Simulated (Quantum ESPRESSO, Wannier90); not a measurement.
## LiFeAs (P4/nmm): Wannier90 run

```xyz
6
Lattice="3.6727 0.0000 0.0000 0.0000 3.6727 0.0000 0.0000 0.0000 6.5767" Properties=species:S:1:pos:R:3 pbc="T T T"
Li     1.8363     0.0000    -1.0294
Li     0.0000     1.8363     1.0294
Fe     0.0000     0.0000     3.2883
Fe     1.8363     1.8363     3.2883
As     1.8363     0.0000     1.6386
As     0.0000     1.8363    -1.6386
```
Starting moments (μB, in the order of the record's atoms Li Li Fe Fe As As): 0.0 0.0 4.0 4.0 0.0 0.0.

Structure: Materials Project mp-21471, symmetrised, not relaxed again. COD (Crystallography Open Database) has an entry of this formula and space group (matched by these alone). Computed values, not measurements, from PBEsol: Quantum ESPRESSO (norm-conserving PseudoDojo potentials, cutoff 72 Ry, spinors with spin-orbit coupling, ferromagnetic start along z) on a Γ-centred 4×4×4 mesh, then Wannier90. Density: 12×12×6 mesh, cold smearing 0.01 Ry. Only the ferromagnetic state was computed; other magnetic orders were not tried.

A tight-binding model is made by disentanglement and projection with no localisation steps (num_iter = 0), so the 68 orbitals stay atom-like: hydrogen-like Li: s;p; Fe: s;p;d; As: s;p, axes along x, y, z; frozen window up to 3.00 eV relative to the Fermi level. It follows pw.x to 7.2 meV rms for states up to 1.0 eV relative to the Fermi level. Matrix elements depend on this choice of orbitals and windows.

Q: What are the on-site energies relative to the Fermi level, and how fast do the hoppings decay?

A: 
| atom | orbitals | energy (eV) |
|---|---|---|
| Li1 | s↑ | 6.26 |
| Li1 | s↓ | 6.37 |
| Li1 | pz↑ | 8.34 |
| Li1 | pz↓ | 8.31 |
| Li1 | px↑ py↑ | 7.56 |
| Li1 | px↓ py↓ | 7.74 |
| Li2 | s↑ | 6.26 |
| Li2 | s↓ | 6.37 |
| Li2 | pz↑ | 8.34 |
| Li2 | pz↓ | 8.31 |
| Li2 | px↑ py↑ | 7.56 |
| Li2 | px↓ py↓ | 7.74 |
| Fe3 | s↑ | 4.18 |
| Fe3 | s↓ | 4.67 |
| Fe3 | pz↑ | 8.06 |
| Fe3 | pz↓ | 8.34 |
| Fe3 | px↑ py↑ | 9.58 |
| Fe3 | px↓ py↓ | 9.91 |
| Fe3 | dz2↑ dxy↑ | -2.32 |
| Fe3 | dz2↓ | -0.41 |
| Fe3 | dxz↑ dyz↑ | -2.64 |
| Fe3 | dxz↓ dyz↓ | -0.32 |
| Fe3 | dx2-y2↑ | -2.74 |
| Fe3 | dx2-y2↓ | -0.08 |
| Fe3 | dxy↓ | -0.57 |
| Fe4 | s↑ | 4.18 |
| Fe4 | s↓ | 4.67 |
| Fe4 | pz↑ | 8.06 |
| Fe4 | pz↓ | 8.34 |
| Fe4 | px↑ py↑ | 9.58 |
| Fe4 | px↓ py↓ | 9.91 |
| Fe4 | dz2↑ dxy↑ | -2.32 |
| Fe4 | dz2↓ | -0.41 |
| Fe4 | dxz↑ dyz↑ | -2.64 |
| Fe4 | dxz↓ dyz↓ | -0.32 |
| Fe4 | dx2-y2↑ | -2.74 |
| Fe4 | dx2-y2↓ | -0.08 |
| Fe4 | dxy↓ | -0.57 |
| As5 | s↑ s↓ | -7.18 |
| As5 | pz↑ pz↓ | 2.63 |

| distance of the centres (Å) | largest modulus (eV) |
|---|---|
| 2–3 | 2.8 |
| 3–4 | 0.95 |
| 4–5 | 0.33 |
| 5–6 | 0.31 |
| 6–7 | 0.22 |
